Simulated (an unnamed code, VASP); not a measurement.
# Cross-check of RbHgCl3 between VASP and the unnamed code, part 2 of 2

One calculation is typed for both programs; each brings its own data sets and cutoff. How far apart do they land? The cell is invented: As first built, before any earlier steps moved the atoms: it takes the CsHgCl3 structure with some of its atoms replaced by other elements, volume scaled by an estimate. It may not be a known or stable phase. The cell comes out of the VASP series on this material, whose earlier steps may have relaxed, scaled or displaced it; both programs get it as it stands.

VASP 6.6.1 and the unnamed code.

So far. Step 2 (VASP: band structure, HSE06): The k-mesh is coarse for exact exchange; levels may shift by about 0.1 eV on a finer one. Spin-orbit coupling is off here; with elements this heavy it splits and shifts levels by tenths of an eV or more.

### 3. The unnamed code: band structure, HSE06

Level of this step: the unnamed code beside VASP: Kohn-Sham DFT, plane waves, HSE06 (unnamed code).

The unnamed code runs on its default PAW (the set named soft_2) files.

The same cell, functional, mesh and smearing now go to the unnamed code, which takes its cutoff from its data sets.

Contents of input.yaml:

```yaml
crystal:
  lattice:
    - [3.7300234392, 2.1535295486, 3.0391947212]
    - [-3.7300234392, 2.1535295486, 3.0391947212]
    - [0.0, -4.3070590972, 3.0391947212]
  atoms:
    - { symbol: Hg, position: [0.5188776147, 0.5188776147, 0.5188776147] }
    - { symbol: Rb, position: [0.0122231068, 0.0122231068, 0.0122231068] }
    - { symbol: Cl, position: [0.5144568778, 0.5144568778, 0.017985523] }
    - { symbol: Cl, position: [0.5144568778, 0.017985523, 0.5144568778] }
    - { symbol: Cl, position: [0.017985523, 0.5144568778, 0.5144568778] }
hamiltonian:
  xc: { exchange: pbe, correlation: pbe, exx: { coeff: 0.25, omega: 0.2 } }
  pseudopotentials: { kind: paw }
kpoints:
  mp_grid: { grid: [3, 3, 3] }
  band_path:
    path:
      - [0.0, 0.0, 0.0]
      - [0.39944, -0.40056, 0.39944]
      - [0.49944, -0.50056, 0.49944]
      - [0.49972, -0.50028, 0.49972]
      - [0.49944, -0.10056, 0.49944]
      - [0.39889, 0.39889, 0.39889]
      - [0.0, 0.0, 0.0]
      - [0.4, -0.4, 0.0]
      - [0.50042, -0.49958, -0.29958]
      - [0.50097, -0.49903, -0.49903]
      - [0.50111, -0.39889, -0.39889]
      - [0.5, 0.0, 0.0]
      - [0.5, -0.5, 0.5]
    npoints: 1
scf:
  occupations: { method: gaussian, width: 0.05 }
  n_extra_bands: 8
output:
  forces: true
  stress: true
  eigenvalues: true
  write_density: true
  write_potential: true
  elf: true
  volumetric_format: npy
```

Run with:

```
> dft run input.yaml --threads 4 --pin off --max-ram 9216MiB --backend cpu --events-out ev --progress --plain --runs-dir out
```

Numbers of over 12 decimals in the logs are rounded to 6 here.

What it wrote:

```text
Warning: output.stress: scf.convergence.dr2_threshold = 1e-7 eV (the SCF's general default) is looser than the 5e-10 eV advised for a printed stress (1e-10 eV for each atom of the cell: 5). What an SCF threshold leaves in a stress goes as its square root, and in the free energy as the threshold itself, and one threshold admits the most on a small cell: [figures from the program's tests cut] Set scf.convergence.dr2_threshold to 5e-10 eV or tighter. The threshold is an SCF's pass mark: one that does not reach it within its budget of iterations ends unconverged, or closes short of it on a stop that the run arms, and scf.convergence.dr2_threshold's page says what that costs each kind of run
Warning: output.stress: scf.exx.energy_threshold = 1e-6 eV is looser than the 5e-8 eV advised for a stress under a hybrid functional (1e-8 eV for each atom of the cell: 5). Every SCF of the exchange loop can meet its threshold on dr2 while the loop round them stops early: no threshold on dr2 bounds what that leaves in the stress. Set scf.exx.energy_threshold to 5e-8 eV or tighter. The threshold is the loop's pass mark: a loop that does not reach it within its budget of cycles ends unconverged, and scf.exx.energy_threshold's page has the law
scf.n_extra_bands = 8 over 25 filled bands (N_el = 50.0): the run solves 33 bands
Engine: dft, x86_64-unknown-linux-gnu
Pseudopotentials: kind: paw
Pseudopotential: Hg, paw, valence charge 20, recommended cutoff 420 eV (normal), Hg.paw
Pseudopotential: Rb, paw, valence charge 9, recommended cutoff 420 eV (normal), Rb.paw
Pseudopotential: Cl, paw, valence charge 7, recommended cutoff 420 eV (normal), Cl.paw
Functional definition: unnamed
  parameter a_1 = 0.25
  parameter omega_1 = 0.2/angstrom
  exchange = pbe_x + (-a_1)*pbe_x_sr(omega_1) + a_1*exact_x_sr(omega_1)
  correlation = pbe_c
Crystal: 5 atoms, lattice volume = 146.478 Å³
Basis set: ecut = 420 eV, 2897 PW (Γ), exchange–correlation on 72×72×72 points (8 copies of the dense FFT grid, shifted against one another)
Bands: 33, of which v1, the nominal top of the filled ones, is band 25 counted from 1 (24 counted from 0)
Symmetry: 6 space group operations
Space group: R3m (ITA 160), of the structure as read, at distance tolerance 5.3e-5 Å
k-points: 6 of 27 (time reversal used)
Non-local potential: Hg, projectors of the file, l = 0: 3, l = 1: 2, l = 2: 2, l = 3: 1
Non-local potential: Rb, projectors of the file, l = 0: 3, l = 1: 2, l = 2: 2
Non-local potential: Cl, projectors of the file, l = 0: 2, l = 1: 2, l = 2: 2
PAW form: soft (Blöchl's): semilocal exchange-correlation on the pseudo side does not see the compensation charge
PAW frozen core: Hg, regenerated for the run's functional, and the local potential with it (the file was generated under x = pbe(κ = 0.804, μ = 0.219515), c = pbe(β = 0.066725))
PAW frozen core: Rb, regenerated for the run's functional, and the local potential with it (the file was generated under x = pbe(κ = 0.804, μ = 0.219515), c = pbe(β = 0.066725))
PAW frozen core: Cl, regenerated for the run's functional, and the local potential with it (the file was generated under x = pbe(κ = 0.804, μ = 0.219515), c = pbe(β = 0.066725))
PAW one-centre angular grid: Hg, 590 points (default); XC on 64 Gauss nodes
PAW one-centre angular grid: Rb, 110 points (default); XC on 64 Gauss nodes
PAW one-centre angular grid: Cl, 110 points (default); XC on 64 Gauss nodes
Initial density: superposition of atomic densities (neutral atoms: chi_scale 0, normalization atom), corrected by the library's trained network
Initial wavefunctions: pseudopotential atomic-orbital guess
Functional: x = pbe(κ = 0.804, μ = 0.219515), c = pbe(β = 0.066725), warm-up for x = pbe(κ = 0.804, μ = 0.219515) + 0.25 (exact − pbe) at short range (hse, ω = 0.2 Å⁻¹), c = pbe(β = 0.066725)
SCF iter   1: F=—  HF=-20324.915876 eV  |F-HF|=—  |Δ(HF+E_count)|=         —  Δρ=1.66e-3  dr2=3.66e-3  ethr=1.77e-3  ⟨swp⟩=14.8  Hψ=980  notcnv=0
preconditioner: auto → none  [insulator: Δε(μ)=0.066 eV  Ē_g=12.681 eV  σ=0.050 eV  W_gap=0.51  n_scr=26 (ndim 8)  ℏωp=19.4 eV  f_vac=0.086  D(μ)=2.93/eV (n_scr^D=18)]
iter 2 solved again at ethr=6.90e-7 eV; its pass at ethr=7.32e-6 eV (dr2=3.45e-4 eV) is discarded
SCF iter   2: F=—  HF=-20324.915615 eV  |F-HF|=—  |Δ(HF+E_count)|=   2.61e-4  Δρ=3.94e-4  dr2=3.44e-4  ethr=6.90e-7  ⟨swp⟩=2.5  Hψ=927  notcnv=0  defer=1
SCF iter   3: F=—  HF=-20324.915524 eV  |F-HF|=—  |Δ(HF+E_count)|=   9.07e-5  Δρ=1.76e-4  dr2=2.78e-5  ethr=6.88e-7  ⟨swp⟩=3.2  Hψ=414  notcnv=0  defer=1
SCF iter   4: F=—  HF=-20324.915527 eV  |F-HF|=—  |Δ(HF+E_count)|=   2.60e-6  Δρ=7.10e-5  dr2=2.35e-6  ethr=5.56e-8  ⟨swp⟩=3.0  Hψ=387  notcnv=0
SCF iter   5: F=—  HF=-20324.915532 eV  |F-HF|=—  |Δ(HF+E_count)|=   4.90e-6  Δρ=1.69e-5  dr2=1.45e-7  ethr=4.70e-9  ⟨swp⟩=3.0  Hψ=453  notcnv=0
SCF iter   6: F=—  HF=-20324.915532 eV  |F-HF|=—  |Δ(HF+E_count)|=   5.98e-7  Δρ=2.12e-6  dr2=4.30e-9  ethr=2.90e-10  ⟨swp⟩=3.0  Hψ=464  notcnv=0
SCF iter   7: F=—  HF=-20324.915532 eV  |F-HF|=—  |Δ(HF+E_count)|=   1.93e-8  Δρ=7.10e-7  dr2=1.15e-9  ethr=8.59e-12  ⟨swp⟩=3.3  Hψ=470  notcnv=0
SCF iter   8: F=-20324.915532 eV  HF=-20324.915532 eV  |F-HF|=1.75e-10  |Δ(HF+E_count)|=   1.16e-9  Δρ=2.03e-7  dr2=5.87e-11  ethr=2.29e-12  ⟨swp⟩=3.0  Hψ=442  notcnv=0
SCF 1 converged in 8 iterations: F = -20324.915532 eV  dr2 = 5.87e-11
  greatest PAW one-centre occupation: 1.000 electrons in one spin orbital (limit 2), on the Hg atom at site 0 (counted from 0), in its partial waves of l = 0
Initial density: handed on by an earlier stage of this run
Initial wavefunctions: those handed on with the density
Functional: x = pbe(κ = 0.804, μ = 0.219515) + 0.25 (exact − pbe) at short range (hse, ω = 0.2 Å⁻¹), c = pbe(β = 0.066725)
Exchange kernel: α = 0.2500, screened, ω = 0.2000 Å⁻¹, Wigner–Seitz truncation, v(0) = 1112.1421 eV·Å³, q-mesh 3×3×3, nearest image of the exchange supercell L = 15.81 Å, pair-density grid 24×24×24, without the augmentation charges, whose exchange is taken in its separable form by FFT convolution over the k-point mesh (sized by the pseudopotential files, 36×36×36 at the most), smooth part of the exact exchange by density-matrix convolution
Frozen-core exchange: fock
iter 1 solved again at ethr=5.58e-5 eV; its pass at ethr=1.00e-1 eV (dr2=2.79e-2 eV) is discarded
SCF iter   1: F=—  HF=-20332.919822 eV  |F-HF|=—  |Δ(HF+E_count)|=         —  Δρ=5.91e-3  dr2=3.01e-2  ethr=5.58e-5  ⟨swp⟩=5.7  Hψ=942  notcnv=0
preconditioner: auto → none  [insulator: Δε(μ)=1.094 eV  Ē_g=14.586 eV  σ=0.050 eV  W_gap=1.00  n_scr=26 (ndim 8)  ℏωp=19.4 eV  f_vac=0.083  D(μ)=0.00/eV (n_scr^D=0)]
SCF iter   2: F=—  HF=-20332.931427 eV  |F-HF|=—  |Δ(HF+E_count)|=   1.16e-2  Δρ=3.20e-3  dr2=6.94e-3  ethr=5.38e-5  ⟨swp⟩=3.3  Hψ=375  notcnv=0  defer=1
SCF iter   3: F=—  HF=-20332.929771 eV  |F-HF|=—  |Δ(HF+E_count)|=   1.66e-3  Δρ=5.01e-4  dr2=4.17e-4  ethr=1.38e-5  ⟨swp⟩=3.5  Hψ=408  notcnv=0
SCF iter   4: F=—  HF=-20332.929641 eV  |F-HF|=—  |Δ(HF+E_count)|=   1.30e-4  Δρ=1.40e-4  dr2=2.47e-5  ethr=7.51e-7  ⟨swp⟩=3.0  Hψ=448  notcnv=0
SCF iter   5: F=-20332.929628 eV  HF=-20332.929633 eV  |F-HF|=4.24e-6  |Δ(HF+E_count)|=   8.51e-6  Δρ=4.14e-5  dr2=2.75e-6  ethr=4.63e-8  ⟨swp⟩=4.0  Hψ=476  notcnv=0  defer=1
SCF 2 stopped early in 5 iterations: F = -20332.929628 eV  dr2 = 2.75e-6
  Residual-converged pass: ⟨swp⟩=4.0  Hψ=526  notcnv=0  max |occ|·‖R‖ = 6.3e-6 eV (tolerance 6.7e-6 eV)  dr2=2.74e-6  dr2_onsite=1.55e-7  max |Δocc| = 3.5e-71
  greatest PAW one-centre occupation: 1.001 electrons in one spin orbital (limit 2), on the Hg atom at site 0 (counted from 0), in its partial waves of l = 0
hybrid outer 1: dexx = +2.280e-2 eV, tail = 4.66e-5 eV
Exchange kernel: α = 0.2500, screened, ω = 0.2000 Å⁻¹, Wigner–Seitz truncation, v(0) = 1112.1421 eV·Å³, q-mesh 3×3×3, nearest image of the exchange supercell L = 15.81 Å, pair-density grid 24×24×24, without the augmentation charges, whose exchange is taken in its separable form by FFT convolution over the k-point mesh (sized by the pseudopotential files, 36×36×36 at the most), smooth part of the exact exchange by density-matrix convolution
Frozen-core exchange: fock
SCF iter   1: F=—  HF=-20332.929534 eV  |F-HF|=—  |Δ(HF+E_count)|=         —  Δρ=3.02e-5  dr2=4.40e-7  ethr=4.66e-7  ⟨swp⟩=6.3  Hψ=549  notcnv=0
preconditioner: auto → none  [insulator: Δε(μ)=1.214 eV  Ē_g=14.582 eV  σ=0.050 eV  W_gap=1.00  n_scr=26 (ndim 8)  ℏωp=19.4 eV  f_vac=0.090  D(μ)=0.00/eV (n_scr^D=0)]
SCF iter   2: F=—  HF=-20332.929534 eV  |F-HF|=—  |Δ(HF+E_count)|=   2.80e-7  Δρ=1.43e-5  dr2=9.60e-8  ethr=7.99e-10  ⟨swp⟩=4.5  Hψ=505  notcnv=0  defer=1
SCF iter   3: F=—  HF=-20332.929534 eV  |F-HF|=—  |Δ(HF+E_count)|=   1.26e-8  Δρ=4.08e-6  dr2=2.53e-8  ethr=1.91e-10  ⟨swp⟩=4.7  Hψ=545  notcnv=0  defer=1
SCF iter   4: F=-20332.929534 eV  HF=-20332.929534 eV  |F-HF|=8.59e-10  |Δ(HF+E_count)|=   1.15e-8  Δρ=1.65e-6  dr2=1.84e-9  ethr=4.84e-11  ⟨swp⟩=4.5  Hψ=448  notcnv=0  defer=3
SCF 3 converged in 4 iterations: F = -20332.929534 eV  dr2 = 1.84e-9
  Residual-converged pass: ⟨swp⟩=4.0  Hψ=495  notcnv=0  max |occ|·‖R‖ = 2.6e-7 eV (tolerance 2.7e-7 eV)  dr2=1.83e-9  dr2_onsite=1.06e-10  max |Δocc| = 1.6e-72
hybrid outer 2: dexx = +4.973e-7 eV, tail = 2.63e-8 eV, Δε = 1.82e-3 eV (about 4.63e-5 eV left of the loop's levels), ΔF = 3.94e-3 eV/Å (tail 5.50e-4)
NSCF: frozen V_eff on 13 k-points
hybrid SCF converged: 2 outer / 9 inner (+8 warm-up), last move |dexx| = 4.97e-7 eV, tail = 2.63e-8 eV
Stability not checked: this state was not tested for a lower state beside it, because the functional holds exact exchange (a hybrid, or Hartree-Fock), whose exchange loop this test does not read (fock_operator; see scf.lower_state_search)
Free energy (F): -20332.929534 eV
Frozen-core exchange: fock
Harris-Foulkes:  -20332.929534 eV  (|F-HF|=8.59e-10)
Internal energy: -20332.929534 eV  (E = F + TS)
E sigma→0 (E₀):  -20332.929534 eV
Fermi energy:    3.103041 eV
--- Per-component energies (eV) ---
  E_band       = -783.658491
  E_kinetic    = 1277.426620
  E_local      = -5437.321690  (includes V_loc(G=0)·N_el)
  E_nonlocal   = 335.581375
  E_hartree    = 2186.282239
  E_xc         = -536.902099
  E_vxc        = -606.760560  (∫ρ·V_xc dr)
  E_exx        = -144.451378  (= α·E_x^exact, valence–valence)
  E_paw        = -14538.235647  (= ΣΔE_a)
  E_vpaw       = -436.246896  (= ΣTr[D̂ρ^β])
  E_aug_tail   = 0.001194  (compensation charges beyond the density's cutoff)
  E_ewald      = -3472.775444
  E_core_change = -2.534705  (= ΣΔE_core)
  E_smearing   = -0.000000  (= −TS)
  E_closure    = -0.000000  (closes the sum)
  Σ components = -20332.929534   (vs F -20332.929534, Δ=0.00e0)
--- Forces (eV/Å), atoms counted from 1 ---
  atom   1  Hg     0.00000000     0.00000000     0.00293104
  atom   2  Rb     0.00000000     0.00000000     0.01652933
  atom   3  Cl    -0.00000000     0.02816025    -0.00644583
  atom   4  Cl     0.02438749    -0.01408012    -0.00644583
  atom   5  Cl    -0.02438749    -0.01408012    -0.00644583
  max |Σ_I F_I| component: 1.23e-4 eV/Å
--- Stress (GPa, compression-positive) ---
        0.626967       0.000000       0.000000
        0.000000       0.626967      -0.000000
        0.000000      -0.000000       0.667541
  P = ⅓ Tr σ = 0.6405 GPa (6.405 kbar)
--- Band table (eV; the first three rows and the last of 6) ---
  k-point 0: bands = [... 21 lower, 1.3223, 1.5563, 1.5563, 1.5613, 3.7077, 8.8235, 10.3733, 10.3733, ... 4 higher]
  k-point 1: bands = [... 21 lower, 1.3304, 1.3320, 1.4698, 1.4746, 6.0276, 9.9098, 10.9913, 11.2500, ... 4 higher]
  k-point 2: bands = [... 21 lower, 1.3017, 1.3841, 1.6918, 2.4921, 7.1861, 10.6906, 11.6282, 11.6769, ... 4 higher]
  k-point 5: bands = [... 21 lower, 1.5656, 1.7714, 2.4319, 2.4342, 7.9495, 10.6097, 10.8578, 10.8803, ... 4 higher]
```

Elapsed: 39 s, on 4 threads of Intel Xeon Platinum 8559C (Emerald Rapids), shared host; peak memory 1.4 GiB.

The column dr2 measures how far the density is from self-consistency, as an energy; F and HF (Harris–Foulkes) agree once it is small.

### 4. Comparison

Known differences besides the PAW data sets themselves: exact exchange at q = 0 is treated differently, which shows on coarse meshes; VASP keeps PBE cores, the unnamed code makes them for the functional; the data sets hold 50 valence electrons in the unnamed code (default PAW (the set named soft_2) files) and 42 in VASP; the cutoff is 420 eV in the unnamed code and 407 eV in VASP; VASP takes a coarser grid for exact exchange (PRECFOCK = Fast). Total energies have different zeros and are not compared.

Compared:

| quantity | unnamed code | VASP | difference |
| --- | --- | --- | --- |
| gap over the path points (eV) | 0.537 | 0.510 | +0.027 |

Levels at points of the path, from each program's valence-band top (eV; 4 filled, then empty):

| k (reciprocal lattice) | unnamed code | VASP |
| --- | --- | --- |
| 0.000 0.000 0.000 | -1.85 -1.61 -1.61 -1.61 0.54 5.65 7.20 | -1.85 -1.61 -1.61 -1.60 0.51 5.65 7.20 |
| 0.399 -0.401 0.399 | -1.36 -1.30 -0.33 -0.32 5.72 7.03 7.05 | -1.37 -1.30 -0.33 -0.32 5.72 7.03 7.06 |
| 0.499 -0.501 0.499 | -1.23 -1.23 0.00 0.00 6.54 6.58 6.58 | -1.24 -1.24 0.00 0.00 6.54 6.58 6.58 |
| 0.500 -0.500 0.500 | -1.23 -1.23 0.00 0.00 6.54 6.58 6.58 | -1.24 -1.24 0.00 0.00 6.54 6.58 6.58 |
| 0.499 -0.101 0.499 | -1.78 -1.78 -1.25 0.00 5.67 7.59 7.61 | -1.79 -1.79 -1.25 0.00 5.66 7.60 7.61 |
| 0.399 0.399 0.399 | -1.37 -1.30 -0.33 -0.33 5.71 7.06 7.06 | -1.37 -1.30 -0.33 -0.33 5.70 7.06 7.06 |
| 0.000 0.000 0.000 | -1.85 -1.61 -1.61 -1.61 0.54 5.65 7.20 | -1.85 -1.61 -1.61 -1.60 0.51 5.65 7.20 |
| 0.400 -0.400 0.000 | -1.87 -1.84 -1.33 -0.29 4.88 7.96 8.14 | -1.88 -1.84 -1.34 -0.29 4.87 7.97 8.15 |
| 0.500 -0.500 -0.300 | -1.43 -1.24 -0.88 0.00 6.04 6.92 6.93 | -1.43 -1.24 -0.88 0.00 6.03 6.92 6.93 |
| 0.501 -0.499 -0.499 | -1.23 -1.23 0.00 0.00 6.54 6.58 6.58 | -1.24 -1.24 0.00 0.00 6.54 6.58 6.58 |

Among the levels compared (up to four filled and three empty ones at each point), filled levels agree within 8 meV and empty ones within 27 meV.

### 5. Outcome

```json
{
 "difference in gap over the path points (band structure, HSE06)": "0.027 eV"
}
```

**Reading.** The difference in gap over the path points is 0.027 eV (band structure, HSE06), within the 0.08 eV picked in this series as the mark of a large difference. How closely two codes agree says nothing of how well the functional describes the real material.

[Lines on the potential files, build, host, timing and source positions are cut from VASP's logs without a mark.]

[Logs are printed without paths, hosts, clocks, repeated set-up lines and the standing remarks that a program may print on its own settings, such as how far it seeks lower states.]

[Hosts, paths, dates, database ids (printed as entryN), source tags and the programs' standing remarks are cut or masked in the printed files.]
